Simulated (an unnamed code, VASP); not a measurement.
# CuI: VASP beside the unnamed code

Aim: how closely do two programs agree when they are given the same cell, functional and k mesh?

Program: the unnamed code. Level of theory: plane waves, with VASP 6.6.1 beside it; single point at PBEsol. Results are calculated unless marked as measured.

The database entry behind the starting cell differs from later determinations by our own check (about 0.4 % short), so it need not match the best structure at ambient conditions.

## 1. The structure

It takes space group F-43m (No. 216, cubic). The conventional cell has a = 6.032 Å, b = 6.032 Å, c = 6.032 Å, α = 90.00°, β = 90.00°, γ = 90.00°. Nearest to I lie 4 Cu at 2.61 Å. Nearest to Cu lie 4 I at 2.61 Å. Farther neighbours and most contacts between anions are not listed.

## 2. VASP: single point, PBEsol

With cell and atoms fixed, the geometry can't cause a difference; cores, projectors, grids and the points listed under the comparison can.

Lines of VASP's logs that name or quote its potential files are left out.

Contents of INCAR:

```
SYSTEM = CuI
PREC = Accurate
ENCUT = 400
EDIFF = 1E-05
NELM = 100
ISMEAR = 0
SIGMA = 0.05
LREAL = .FALSE.
ALGO = Normal
GGA = PS
NBANDS = 15
LASPH = .TRUE.
LORBIT = 11
LWAVE = .FALSE.
LCHARG = .FALSE.
KPAR = 4
```

Contents of POSCAR:

```
CuI
1.0
    0.0000000000      3.0160000000      3.0160000000
    3.0160000000      0.0000000000      3.0160000000
    3.0160000000      3.0160000000      0.0000000000
I Cu
1 1
Direct
    0.0000000000      0.0000000000      0.0000000000
    0.7500000000      0.7500000000      0.7500000000
```

Contents of KPOINTS:

```
Automatic mesh
0
Gamma
6 6 6
0 0 0
```

The projector-augmented-wave data sets are I and Cu (PBE family, release 64).

Command:

```bash
$ mpirun -np 4 vasp_std
```

Numbers of over 12 decimals in the logs are rounded to 6 here.

Output:

```text
[banner, memory and clock lines left out]
running    4 mpi-ranks, on    1 nodes
 distrk:  each k-point on    1 cores,    4 groups
 distr:  one band on    1 cores,    1 groups

 POSCAR found type information on POSCAR I Cu
 POSCAR found :  2 types and       2 ions
|                                                                             |
|               ----> ADVICE to this user running VASP <----                  |
|                                                                             |
|     You enforced a specific xc type in the INCAR file but a different       |
|     [... a line on the potential file left out ...]
|     I HOPE YOU KNOW WHAT YOU ARE DOING!                                     |
|                                                                             |

 LDA part: xc-table for (Slater+PW92), standard interpolation
 POSCAR, INCAR and KPOINTS ok, starting setup
 FFT: planning ... GRIDC
 FFT: planning ... GRID_SOFT
 FFT: planning ... GRID
 WAVECAR not read
 entering main loop
       N       E                     dE             d eps       ncg     rms          rms(c)
DAV:   1     0.866388759071E+02    0.86639E+02   -0.63221E+03   480   0.103E+03
DAV:   2    -0.114298837237E+01   -0.87782E+02   -0.80923E+02   487   0.217E+02
DAV:   3    -0.646088522409E+01   -0.53179E+01   -0.52306E+01   676   0.590E+01
DAV:   4    -0.660162991145E+01   -0.14074E+00   -0.14070E+00   530   0.920E+00
DAV:   5    -0.660927305152E+01   -0.76431E-02   -0.76430E-02   762   0.244E+00    0.585E+00
DAV:   6    -0.652260628897E+01    0.86667E-01   -0.40868E+00   480   0.552E+01    0.384E+00
DAV:   7    -0.630514679286E+01    0.21746E+00   -0.93981E-01   529   0.338E+01    0.165E+00
DAV:   8    -0.630687280505E+01   -0.17260E-02   -0.61856E-02   730   0.451E+00    0.600E-01
DAV:   9    -0.630291938417E+01    0.39534E-02   -0.13997E-02   609   0.340E+00    0.239E-01
DAV:  10    -0.630299394559E+01   -0.74561E-04   -0.60846E-04   627   0.184E-01    0.195E-01
DAV:  11    -0.630291286782E+01    0.81078E-04   -0.30873E-04   621   0.554E-01    0.317E-02
DAV:  12    -0.630292142307E+01   -0.85552E-05   -0.12075E-04   783   0.204E-01    0.459E-02
DAV:  13    -0.630292202576E+01   -0.60269E-06   -0.35289E-06   317   0.165E-02
   1 F= -.63029220E+01 E0= -.63029220E+01  d E =-.810722E-14
```

OUTCAR, selected parts (step 2):

```text
ion  position               nearest neighbor table
   1  0.000  0.000  0.000-   2 2.61   2 2.61   2 2.61   2 2.61
   2  0.750  0.750  0.750-   1 2.61   1 2.61   1 2.61   1 2.61

  LATTYP: Found a face centered cubic cell.
 ALAT       =     6.0320000000

 Subroutine GETGRP returns: Found 24 space group operations
 (whereof 24 operations were pure point group operations)

The static configuration has the point symmetry T_d .

 Found     16 irreducible k-points:

   k-points           NKPTS =     16   k-points in BZ     NKDIM =     16   number of bands    NBANDS=     15

   dimension x,y,z NGX =    28 NGY =   28 NGZ =   28
   dimension x,y,z NGXF=    56 NGYF=   56 NGZF=   56

   ENCUT  =  400.0 eV  29.40 Ry    5.42 a.u.   6.96  6.96  6.96*2*pi/ulx,y,z

   NELECT =      18.0000    total number of electrons

 k-points in reciprocal lattice and weights: Automatic mesh
   0.00000000  0.00000000  0.00000000       0.005
   0.16666667  0.00000000  0.00000000       0.037
   0.33333333  0.00000000  0.00000000       0.037
   0.50000000  0.00000000  0.00000000       0.019
   0.16666667  0.16666667  0.00000000       0.028
   0.33333333  0.16666667  0.00000000       0.111
   0.50000000  0.16666667  0.00000000       0.111
  -0.33333333  0.16666667  0.00000000       0.111
  -0.16666667  0.16666667  0.00000000       0.056
[...]
-0.33333333  0.33333333  0.16666667       0.111
  -0.33333333  0.50000000  0.16666667       0.056

 average (electrostatic) potential at core
       1 -92.1161       2 -65.6367

 E-fermi :   4.6997

 k-point     1 :       0.0000    0.0000    0.0000
  band No.  band energies     occupation
    ...
      5       2.5132      2.00000
      6       2.5132      2.00000
      7       4.4517      2.00000
      8       4.4517      2.00000
      9       4.4517      2.00000
     10       5.5173      0.00000
     11       9.2612      0.00000
     12       9.2612      0.00000
     13       9.2612      0.00000
     14      12.5084      0.00000
    ...

 k-point     2 :       0.1667    0.0000    0.0000
  band No.  band energies     occupation
    ...
      5       2.5035      2.00000
      6       2.5035      2.00000
      7       3.5351      2.00000
      8       4.2486      2.00000
      9       4.2486      2.00000
     10       6.4733      0.00000
     11       9.2566      0.00000
     12       9.6162      0.00000
     13       9.6162      0.00000
     14      13.1591      0.00000
    ...

 k-point     3 :       0.3333    0.0000    0.0000
  band No.  band energies     occupation
    ...
      5       2.5142      2.00000
      6       2.5142      2.00000
      7       2.8179      2.00000
      8       3.8867      2.00000
      9       3.8867      2.00000
     10       6.6361      0.00000
     11       9.8701      0.00000
     12       9.8701      0.00000
     13      10.8146      0.00000
     14      12.9712      0.00000
    ...

  Total       -0.6233827     -0.6233827     -0.6233827     -0.0000000      0.0000000     -0.0000000
  in kB      -18.2029309    -18.2029309    -18.2029309     -0.0000000      0.0000000     -0.0000000
  external PRESSURE =     -18.2029309 kB  Pullay stress =       0.0000000 kB

  energy-cutoff  :      400.00
  volume of cell :       54.87
      direct lattice vectors                 reciprocal lattice vectors
     0.000000000  3.016000000  3.016000000    -0.165782493  0.165782493  0.165782493
     3.016000000  0.000000000  3.016000000     0.165782493 -0.165782493  0.165782493
     3.016000000  3.016000000  0.000000000     0.165782493  0.165782493 -0.165782493

 POSITION                                       TOTAL-FORCE (eV/Angst)
 -----------------------------------------------------------------------------------
      0.00000      0.00000      0.00000        -0.000000     -0.000000     -0.000000
      4.52400      4.52400      4.52400         0.000000      0.000000      0.000000
 -----------------------------------------------------------------------------------
    total drift:                               -0.000002     -0.000002     -0.000002

  FREE ENERGIE OF THE ION-ELECTRON SYSTEM (eV)
  ---------------------------------------------------
  free  energy   TOTEN  =        -6.3029220258 eV

  energy  without entropy=       -6.3029220258  energy(sigma->0) =       -6.30292203

 total charge
# of ion       s       p       d       tot
------------------------------------------
    1        1.490   2.746   0.056   4.292
    2        0.336   0.273   9.325   9.934
--------------------------------------------------
tot          1.826   3.019   9.381  14.226

[... 3 further parts left out ...]
```

The run ends at a pressure of -1.82 GPa.

## 3. The unnamed code: single point, PBEsol

The unnamed code runs on its default PAW (the set named soft_2) files.

The same cell, functional, mesh and smearing now go to the unnamed code, which takes its cutoff from its data sets.

Contents of input.yaml:

```yaml
crystal:
  lattice:
    - [0.0, 3.016, 3.016]
    - [3.016, 0.0, 3.016]
    - [3.016, 3.016, 0.0]
  atoms:
    - { symbol: I, position: [0.0, 0.0, 0.0] }
    - { symbol: Cu, position: [0.75, 0.75, 0.75] }
hamiltonian:
  xc: pbesol
  pseudopotentials: { kind: paw }
kpoints:
  mp_grid: { grid: [6, 6, 6] }
scf:
  occupations: { method: gaussian, width: 0.05 }
  n_extra_bands: 4
output:
  forces: true
  stress: true
  eigenvalues: true
  write_density: true
  write_potential: true
  elf: true
  volumetric_format: npy
```

Command:

```bash
$ dft run input.yaml --threads 2 --pin off --max-ram 4608MiB --backend cpu --events-out ev --progress --plain --runs-dir out
```

Output:

```text
scf.n_extra_bands = 4 over 18 filled bands (N_el = 36.0): the run solves 22 bands
Engine: dft, aarch64-unknown-linux-gnu
Pseudopotentials: kind: paw
Pseudopotential: I, paw, valence charge 17, recommended cutoff 420 eV (normal), I.paw
Pseudopotential: Cu, paw, valence charge 19, recommended cutoff 420 eV (normal), Cu.paw
Functional definition: PBEsol
  exchange = pbesol_x
  correlation = pbesol_c
Crystal: 2 atoms, lattice volume = 54.869 Å³
Basis set: ecut = 420 eV, 1067 PW (Γ), exchange–correlation on 60×60×60 points (8 copies of the dense FFT grid, shifted against one another)
Bands: 22, of which v1, the nominal top of the filled ones, is band 18 counted from 1 (17 counted from 0)
Symmetry: 24 space group operations
Space group: F-43m (ITA 216), of the structure as read, at distance tolerance 3.8e-5 Å
k-points: 16 of 216 (time reversal used)
Non-local potential: I, projectors of the file, l = 0: 2, l = 1: 2, l = 2: 2, l = 3: 2
Non-local potential: Cu, projectors of the file, l = 0: 3, l = 1: 2, l = 2: 3, l = 3: 1
PAW form: soft (Blöchl's): semilocal exchange-correlation on the pseudo side does not see the compensation charge
PAW frozen core: I, regenerated for the run's functional, and the local potential with it (the file was generated under x = pbe(κ = 0.804, μ = 0.219515), c = pbe(β = 0.066725))
PAW frozen core: Cu, regenerated for the run's functional, and the local potential with it (the file was generated under x = pbe(κ = 0.804, μ = 0.219515), c = pbe(β = 0.066725))
PAW one-centre angular grid: I, 590 points (default); XC on 64 Gauss nodes
PAW one-centre angular grid: Cu, 590 points (default); XC on 64 Gauss nodes
Initial density: superposition of atomic densities (neutral atoms: chi_scale 0, normalization atom), corrected by the library's trained network
Initial wavefunctions: pseudopotential atomic-orbital guess
Functional: x = pbesol(κ = 0.804, μ = 0.123457), c = pbesol(β = 0.046)
SCF iter   1: F=—  HF=-14021.275535 eV  |F-HF|=—  |Δ(HF+E_count)|=         —  Δρ=7.93e-3  dr2=2.01e-2  ethr=1.77e-3  ⟨swp⟩=6.2  Hψ=1717  notcnv=0
preconditioner: auto → none  [insulator: Δε(μ)=0.967 eV  Ē_g=8.923 eV  σ=0.050 eV  W_gap=1.00  n_scr=14 (ndim 8)  ℏωp=21.3 eV  f_vac=0.177  D(μ)=0.00/eV (n_scr^D=0)  ε∞_Penn≈6.7]
SCF iter   2: F=—  HF=-14021.279320 eV  |F-HF|=—  |Δ(HF+E_count)|=   3.78e-3  Δρ=1.02e-2  dr2=3.68e-2  ethr=5.58e-5  ⟨swp⟩=2.2  Hψ=835  notcnv=0
SCF iter   3: F=—  HF=-14021.270236 eV  |F-HF|=—  |Δ(HF+E_count)|=   9.08e-3  Δρ=1.72e-3  dr2=8.93e-4  ethr=5.58e-5  ⟨swp⟩=2.0  Hψ=679  notcnv=0
SCF iter   4: F=—  HF=-14021.270170 eV  |F-HF|=—  |Δ(HF+E_count)|=   6.65e-5  Δρ=3.75e-4  dr2=3.94e-5  ethr=2.48e-6  ⟨swp⟩=2.0  Hψ=536  notcnv=0
SCF iter   5: F=—  HF=-14021.270193 eV  |F-HF|=—  |Δ(HF+E_count)|=   2.29e-5  Δρ=3.06e-5  dr2=3.03e-7  ethr=1.10e-7  ⟨swp⟩=2.0  Hψ=469  notcnv=0
SCF iter   6: F=-14021.270193 eV  HF=-14021.270193 eV  |F-HF|=1.50e-8  |Δ(HF+E_count)|=   1.57e-7  Δρ=7.22e-6  dr2=3.28e-8  ethr=2.78e-10  ⟨swp⟩=10.9  Hψ=2675  notcnv=0
SCF 1 converged in 6 iterations: F = -14021.270193 eV  dr2 = 3.28e-8
  greatest PAW one-centre occupation: 1.000 electrons in one spin orbital (limit 2), on the Cu atom at site 1 (counted from 0), in its partial waves of l = 0
SCF converged after 6 iterations
Free energy (F): -14021.270193 eV
Harris-Foulkes:  -14021.270193 eV  (|F-HF|=1.50e-8)
Internal energy: -14021.270193 eV  (E = F + TS)
E sigma→0 (E₀):  -14021.270193 eV
Fermi energy:    8.753151 eV
--- Per-component energies (eV) ---
  E_band       = -865.004493
  E_kinetic    = 489.929654
  E_local      = -7586.650288  (includes V_loc(G=0)·N_el)
  E_nonlocal   = 317.229016
  E_hartree    = 3522.728807
  E_xc         = -213.674119
  E_vxc        = -240.572303  (∫ρ·V_xc dr)
  E_paw        = -6375.971240  (= ΣΔE_a)
  E_vpaw       = -890.390350  (= ΣTr[D̂ρ^β])
  E_aug_tail   = 0.000235  (compensation charges beyond the density's cutoff)
  E_ewald      = -4175.480603
  E_core_change = 0.618344  (= ΣΔE_core)
  E_smearing   = -0.000000  (= −TS)
  E_closure    = -0.000000  (closes the sum)
  Σ components = -14021.270193   (vs F -14021.270193, Δ=0.00e0)
--- Forces (eV/Å), atoms counted from 1 ---
  atom   1  I     -0.00000000    -0.00000000     0.00000000
  atom   2  Cu     0.00000000     0.00000000     0.00000000
  max |Σ_I F_I| component: 1.39e-17 eV/Å
--- Stress (GPa, compression-positive) ---
       -2.008685       0.000000      -0.000000
        0.000000      -2.008685       0.000000
       -0.000000       0.000000      -2.008685
  P = ⅓ Tr σ = -2.0087 GPa (-20.087 kbar)
--- Band table (eV; the first three rows and the last of 16) ---
  k-point 0: bands = [... 14 lower, 6.2938, 8.2290, 8.2290, 8.2290, 9.2747, 13.0493, 13.0493, 13.0493]
  k-point 1: bands = [... 14 lower, 6.2843, 7.3141, 8.0259, 8.0259, 10.2322, 13.0367, 13.4060, 13.4060]
  k-point 2: bands = [... 14 lower, 6.2953, 6.5991, 7.6639, 7.6639, 10.3992, 13.6638, 13.6638, 14.5860]
  k-point 15: bands = [... 14 lower, 6.2458, 6.3784, 6.5773, 6.8665, 11.9765, 12.1182, 15.2826, 15.3409]
```

The job ended after 1.6 s (2 threads of Arm Neoverse V2, shared host; peak memory 0.33 GiB; 2.8 s of CPU time).

The run ends at a pressure of -2.01 GPa.

## 4. Side by side

Known differences besides the potentials themselves: the data sets hold 36 valence electrons in the unnamed code (default PAW (the set named soft_2) files) and 18 in VASP; the cutoff is 420 eV in the unnamed code and 400 eV in VASP; the unnamed code makes its cores anew for this functional, VASP keeps those of its PBE data sets. Total energies have different zeros and are not compared.

The two programs side by side:

```
              quantity  unnamed  VASP  difference
        pressure (GPa)   -2.01  -1.82       -0.19
gap on the k mesh (eV)   1.046  1.066      -0.020
```

A gap on the mesh is an upper bound, since the band edges may lie between its points. The unnamed code's pressure holds a Pulay correction of 0.05 GPa; VASP's holds none.

## 5. Summary of results

```yaml
difference_in_gap_on_the_k_mesh_single_point_pbesol: -0.020 eV
```

The difference in gap on the k mesh is -0.020 eV (single point, PBEsol), within the 0.08 eV picked in this series as the mark of a large difference. Such differences can come from data sets, numerical settings and the points named under the comparisons, not from the functional's error against experiment.

[Lines on the potential files, build, host, timing and source positions are cut from VASP's logs without a mark.]

[Logs are printed without paths, hosts, clocks, repeated set-up lines and the standing remarks that a program may print on its own settings, such as how far it seeks lower states.]

[Hosts, paths, dates, database ids (printed as entryN), source tags and the programs' standing remarks are cut or masked in the printed files.]
